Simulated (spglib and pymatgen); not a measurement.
# Lu4Zr3O12 in P-1

Space group P-1 (No. 2); a = 6.2504 Å, b = 6.2589 Å, c = 6.3667 Å, α = 99.64°, β = 99.07°, γ = 99.47°

```json
[
 {"atom": "Lu", "site": "2i", "symmetry": "1", "x": "0.6085", "y": "0.3021", "z": "0.1355"},
 {"atom": "Lu", "site": "2i", "symmetry": "1", "x": "0.3095", "y": "0.1366", "z": "0.6097"},
 {"atom": "Zr", "site": "1a", "symmetry": "-1", "x": "0.0000", "y": "0.0000", "z": "0.0000"},
 {"atom": "Zr", "site": "2i", "symmetry": "1", "x": "0.1477", "y": "0.6060", "z": "0.3225"},
 {"atom": "O", "site": "2i", "symmetry": "1", "x": "0.9604", "y": "0.3236", "z": "0.1022"},
 {"atom": "O", "site": "2i", "symmetry": "1", "x": "0.3172", "y": "0.0737", "z": "0.9397"},
 {"atom": "O", "site": "2i", "symmetry": "1", "x": "0.0831", "y": "0.9246", "z": "0.3137"},
 {"atom": "O", "site": "2i", "symmetry": "1", "x": "0.5840", "y": "0.1853", "z": "0.4311"},
 {"atom": "O", "site": "2i", "symmetry": "1", "x": "0.1745", "y": "0.4268", "z": "0.5736"},
 {"atom": "O", "site": "2i", "symmetry": "1", "x": "0.4162", "y": "0.5786", "z": "0.1782"}
]
```

Question: Expand the sites to the full conventional cell.

Answer: 19 atoms, in fractional coordinates:

```tsv
atom	x	y	z
Lu	0.3915	0.6979	0.8645
Lu	0.6085	0.3021	0.1355
Lu	0.3095	0.1366	0.6097
Lu	0.6905	0.8634	0.3903
Zr	0.0000	0.0000	0.0000
Zr	0.1477	0.6060	0.3225
Zr	0.8523	0.3940	0.6775
O	0.0396	0.6764	0.8978
O	0.9604	0.3236	0.1022
O	0.3172	0.0737	0.9397
O	0.6828	0.9263	0.0603
O	0.0831	0.9246	0.3137
O	0.9169	0.0754	0.6863
O	0.4160	0.8147	0.5689
O	0.5840	0.1853	0.4311
O	0.1745	0.4268	0.5736
O	0.8255	0.5732	0.4264
O	0.4162	0.5786	0.1782
O	0.5838	0.4214	0.8218
```

Structure: Materials Project mp-1222825, relaxed with DFT. Analysis: spglib and pymatgen, 0.01 Å.
